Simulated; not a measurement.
# 2H-TaOSe monolayer in a perpendicular field, part 4 of 4

What dipole does a perpendicular field induce in the 2H-TaOSe monolayer? A positive field points along +c.

Plane-wave DFT, PBE-D3(BJ), built-in PAW.

So far. Step 11 (Field on, atoms free, field -0.1 V/Å): The dipole is -0.0433 e·Å, -0.0226 e·Å from its value without field. Step 12 (Response, atoms relaxed): The induced dipole is that of a conductor 4.65 Å thick.

## (13) A changed input

This step: plane-wave DFT, PBE-D3(BJ), built-in PAW.

A run with a changed input: it repeats the earlier run at 0.1 V/Å with scf.convergence.dr2_threshold from 1e-10 to 1e-05.

input.yaml

```yaml
crystal:
  lattice:
    - [3.1931525728, 0.0, 0.0]
    - [-1.5965762864, 2.7653512462, 0.0]
    - [0.0, 0.0, 20.8430372539]
  atoms:
    - { symbol: Se, position: [0.3333333333, 0.6666666667, 0.4317988732], spin: 0.02 }
    - { symbol: Ta, position: [0.0, 0.0, 0.5187917447], spin: 0.18 }
    - { symbol: O, position: [0.3333333333, 0.6666666667, 0.5682011268], spin: 0.07 }
magnetization:
  spin_polarized: true
kpoints:
  mp_grid: { grid: [18, 18, 1] }
  band_path:
    path: [[0, 0, 0], [0.5, 0, 0], [0.33333333, 0.33333333, 0], [0, 0, 0]]
    npoints: 16
hamiltonian:
  xc: pbe
  dispersion: d3bj
scf:
  occupations: { method: fermi_dirac, width: 0.05 }
  convergence: { dr2_threshold: 1.0e-05 }
efield:
  axis: 3
  dipole_correction: true
  ramp_position: 0.9218
  ramp_width: 0.131
  amplitude: 0.1
output:
  write_potential: true
  write_density: true
  volumetric_format: npy
```

Launch:

```
dft run input.yaml --threads 4 --pin off --max-ram 6144MiB --backend cpu --events-out ev --progress --plain --runs-dir out
```

Numbers of over 12 decimals in the logs are rounded to 6 here.

The program printed:

```text
[...]
Crystal: 3 atoms, lattice volume = 184.048 Å³
Basis set: ecut = 420 eV, 3645 PW (Γ)
Bands: 22, of which v1, the nominal top of the filled ones, is band 18 counted from 1 (17 counted from 0)
Symmetry: 6 space group operations
k-points: 37 of 324 (time reversal used)
[...]
Starting moments: Σ|m| = 0.27 μB on 3 of 3 sites
[...]
SCF iter   1: F=—  HF=-15968.188320 eV  |F-HF|=—  |Δ(HF+E_count)|=         —  Δρ=1.74e-2 (↑1.63e-2 ↓1.74e-2)  dr2=2.68e0  dr2_m=2.57e-3  M=0.174 μB ∫|m|=0.175 μB  β_m=0.85  ethr=3.10e-3  p=0.024 e·Å  D=2.38e-2 V/Å  ΔV_dip=-0.50 eV  dr2_dipole=2.29e-2  V_vac-E_F(+/−)=6.34/5.09 eV  ⟨swp⟩=9.3  Hψ=9043  notcnv=0
[...]
SCF iter  10: F=-15971.376549 eV  HF=-15971.376548 eV  |F-HF|=1.55e-7  |Δ(HF+E_count)|=   4.29e-7  Δρ=2.36e-6 (↑1.90e-6 ↓2.36e-6)  dr2=2.78e-8  dr2_m=4.57e-10  M=0.630 μB ∫|m|=0.638 μB  ethr=3.86e-10  p=0.001 e·Å  D=1.19e-3 V/Å  ΔV_dip=-0.02 eV  dr2_dipole=4.41e-10  V_vac-E_F(+/−)=6.03/4.31 eV  ⟨swp⟩=2.9  Hψ=6647  notcnv=0
SCF 1 converged in 10 iterations: F = -15971.376549 eV  dr2 = 2.78e-8
[...]
SCF converged after 10 iterations
Magnetization: 0.6298 μB (17.8149 up, 17.1851 down)
Absolute magnetization: 0.6381 μB (∫|ρ↑−ρ↓|, with the PAW one-centre terms)
[...]
Per-site moments (μB) at R_I (Å): [(0.016363, 1.066647), (0.190597, 0.871080), (0.072130, 0.871080)]
Free energy (F): -15971.376549 eV
[...]
Internal energy: -15971.361877 eV  (E = F + TS)
E sigma→0 (E₀):  -15971.369213 eV
Entropy (-TS):   -0.014672 eV (-4.891 meV/atom)
Fermi energy:    -0.484185 eV
Dipole field:    D = 0.001165 V/Å  (p = 0.001185 e·Å, saw-weighted, corrected)
Work function:   not extracted (applied field tilts the vacuum); planar V_es + V_field profile in the machine report
[...]
--- Band table (eV; the first three rows and the last of 74) ---
  k-point 0 ↑: bands = [... 14 lower, -3.6387, -1.2653, -1.2653, 0.4005, 2.6718, 2.9633, 2.9633, 3.0064]
  k-point 1 ↑: bands = [... 14 lower, -3.5916, -1.4576, -1.3120, 0.3926, 2.5299, 2.8133, 2.8837, 3.1402]
  k-point 2 ↑: bands = [... 14 lower, -3.4810, -1.9416, -1.4305, 0.2555, 2.4144, 2.5748, 2.7848, 3.3897]
  k-point 36 ↓: bands = [... 14 lower, -5.0120, -4.3403, -2.6703, -0.2977, 1.9550, 3.2263, 4.4520, 4.5899]
```

Elapsed: 9.6 s, on 4 threads of Intel Xeon Platinum 8375C at 2.90GHz (Ice Lake), shared host; peak memory 0.76 GiB.

| quantity | this run | earlier run | difference |
| --- | --- | --- | --- |
| dipole along the normal (e·Å) | 0.001185 | 0.001210 | -2.5e-5 |
| total moment (μB) | 0.6298 | 0.6299 | -3.5e-5 |

Nothing in the table moves by 0.01 in its unit (for the dipole 0.5 % and 5e-5 e·Å). The run took 10 SCF cycles against 13.

The change did no harm here.

## (14) The same run with other settings

Another changed input: it repeats the earlier run at 0.1 V/Å with accuracy to high and scf.mixing.preconditioner to kerker_dos.

Edit input.yaml of step 13 so:

```diff
@@ -21,3 +21,4 @@
   occupations: { method: fermi_dirac, width: 0.05 }
-  convergence: { dr2_threshold: 1.0e-05 }
+  convergence: { dr2_threshold: 1.0e-10 }
+  mixing: { preconditioner: kerker_dos }
 efield:
@@ -32 +33,2 @@
   volumetric_format: npy
+accuracy: high
```

The program printed:

```text
[...]
Crystal: 3 atoms, lattice volume = 184.048 Å³
Basis set: ecut = 420 eV, 3645 PW (Γ)
Bands: 22, of which v1, the nominal top of the filled ones, is band 18 counted from 1 (17 counted from 0)
Symmetry: 6 space group operations
k-points: 37 of 324 (time reversal used)
[...]
Starting moments: Σ|m| = 0.27 μB on 3 of 3 sites
[...]
spin=Collinear: DOS-adaptive Kerker preconditioning applied to the charge; magnetization (m = ρ↑ − ρ↓) channel mixes plain (no charge-response kernel on spin).
SCF iter   1: F=—  HF=-15968.188296 eV  |F-HF|=—  |Δ(HF+E_count)|=         —  Δρ=1.74e-2 (↑1.63e-2 ↓1.74e-2)  dr2=2.68e0  dr2_m=2.57e-3  M=0.174 μB ∫|m|=0.175 μB  β_m=0.85  ethr=3.10e-3  p=0.024 e·Å  D=2.37e-2 V/Å  ΔV_dip=-0.49 eV  dr2_dipole=2.29e-2  V_vac-E_F(+/−)=6.34/5.09 eV  ⟨swp⟩=9.3  Hψ=9047  notcnv=0
[...]
SCF iter  43: F=-15971.376533 eV  HF=-15971.376533 eV  |F-HF|=8.78e-9  |Δ(HF+E_count)|=   4.32e-8  Δρ=9.41e-8 (↑9.41e-8 ↓7.10e-8)  dr2=7.14e-11  dr2_m=5.47e-12  M=0.630 μB ∫|m|=0.638 μB  ethr=1.00e-12  p=0.001 e·Å  D=1.19e-3 V/Å  ΔV_dip=-0.02 eV  dr2_dipole=8.92e-12  V_vac-E_F(+/−)=6.03/4.31 eV  ⟨swp⟩=2.3  Hψ=5231  notcnv=0
SCF 1 converged in 43 iterations: F = -15971.376533 eV  dr2 = 7.14e-11
[...]
this state was not tested for a lower state beside it, because the mixer in use, unlike msr1, does not test its closes by its own steps (another_mixer; see scf.mixing.algorithm and scf.lower_state_search)
[...]
SCF converged after 43 iterations
Magnetization: 0.6299 μB (17.8149 up, 17.1851 down)
Absolute magnetization: 0.6381 μB (∫|ρ↑−ρ↓|, with the PAW one-centre terms)
[...]
Per-site moments (μB) at R_I (Å): [(0.016362, 1.066647), (0.190601, 0.871080), (0.072141, 0.871080)]
Free energy (F): -15971.376533 eV
[...]
Internal energy: -15971.361862 eV  (E = F + TS)
E sigma→0 (E₀):  -15971.369198 eV
Entropy (-TS):   -0.014671 eV (-4.890 meV/atom)
Fermi energy:    -0.484199 eV
Dipole field:    D = 0.001186 V/Å  (p = 0.001206 e·Å, saw-weighted, corrected)
Work function:   not extracted (applied field tilts the vacuum); planar V_es + V_field profile in the machine report
[...]
--- Band table (eV; the first three rows and the last of 74) ---
  k-point 0 ↑: bands = [... 14 lower, -3.6387, -1.2653, -1.2653, 0.4004, 2.6718, 2.9633, 2.9633, 3.0064]
  k-point 1 ↑: bands = [... 14 lower, -3.5916, -1.4577, -1.3120, 0.3925, 2.5298, 2.8133, 2.8837, 3.1401]
  k-point 2 ↑: bands = [... 14 lower, -3.4811, -1.9416, -1.4305, 0.2554, 2.4143, 2.5747, 2.7848, 3.3897]
  k-point 36 ↓: bands = [... 14 lower, -5.0120, -4.3403, -2.6703, -0.2977, 1.9549, 3.2263, 4.4519, 4.5899]
```

Elapsed: 18 s, on 4 threads; peak memory 0.77 GiB; 70 s of CPU time.

This step gave:

```yaml
energy_at_zero_smearing: -15971.3692 eV
total_moment: 0.6299 μB
site_moments: 0.01636, 0.1906, 0.07214 μB
dipole_along_the_normal: 0.001206 e·Å
```

Deep bands are left out, so band numbers here count from the lowest band kept and differ from the log's. Electronic bands along the path, in eV, zero at the Fermi level; # counts the bands kept:

| point | up #5 | up #6 | up #7 | up #8 | down #5 | down #6 | down #7 | down #8 |
| --- | --- | --- | --- | --- | --- | --- | --- | --- |
| Γ | -0.78 | -0.78 | 0.88 | 3.16 | -0.59 | -0.59 | 1.37 | 3.42 |
| halfway | -2.48 | -1.26 | -0.21 | 2.43 | -2.41 | -1.12 | 0.27 | 2.63 |
| M | -2.25 | -1.33 | -0.61 | 2.69 | -2.17 | -1.26 | -0.09 | 2.97 |
| halfway | -2.86 | -2.24 | -0.31 | 2.39 | -2.73 | -2.16 | 0.22 | 2.74 |
| K | -3.94 | -2.26 | -0.40 | 2.07 | -3.86 | -2.19 | 0.19 | 2.44 |
| halfway | -2.58 | -1.83 | -0.26 | 2.42 | -2.50 | -1.71 | 0.22 | 2.66 |
| Γ | -0.78 | -0.78 | 0.88 | 3.16 | -0.59 | -0.59 | 1.37 | 3.42 |

| quantity | this run | earlier run | difference |
| --- | --- | --- | --- |
| dipole along the normal (e·Å) | 0.001206 | 0.001210 | -3.7e-6 |
| total moment (μB) | 0.6299 | 0.6299 | 2.7e-6 |

Nothing in the table moves by 0.01 in its unit (for the dipole 0.5 % and 5e-5 e·Å). The run took 43 SCF cycles against 13.

Of the bands kept, 2 cross the Fermi level on this path, both spins counted.

## (15) Summary of results

- gap without field: none
- work function, upper face: 5.41 eV
- step between the vacuum levels: 0.424 eV
- equivalent conductor thickness, atoms held: 4.49 Å
- equivalent conductor thickness, atoms relaxed: 4.65 Å

**Reading.** The induced dipole equals that of a perfect conductor 4.49 Å thick, while the outer atoms lie 2.84 Å apart. The two faces differ: the vacuum level above lies 0.42 eV higher than the one below. Letting the atoms follow the field adds 0.16 Å to the equivalent conductor thickness: the ionic part of the response. There is no gap over 0.03 eV, with or without the field. For an open d or f shell that can be the fault of a semilocal functional without a Hubbard term. The magnetic order is the one reached from the typed start; other orders were not compared. Spin-orbit coupling is left out, which matters for the bands of elements this heavy.

[Logs are printed without paths, hosts, clocks, repeated set-up lines and the standing remarks that a program may print on its own settings, such as how far it seeks lower states.]

[Hosts, paths, dates, database ids (printed as entryN), source tags and the programs' standing remarks are cut or masked in the printed files.]

[Maps of the electrostatic potential energy from the program leave out the sawtooth potential of an applied field or a dipole correction, so their vacuum need not be flat; planar profiles and work functions include it.]
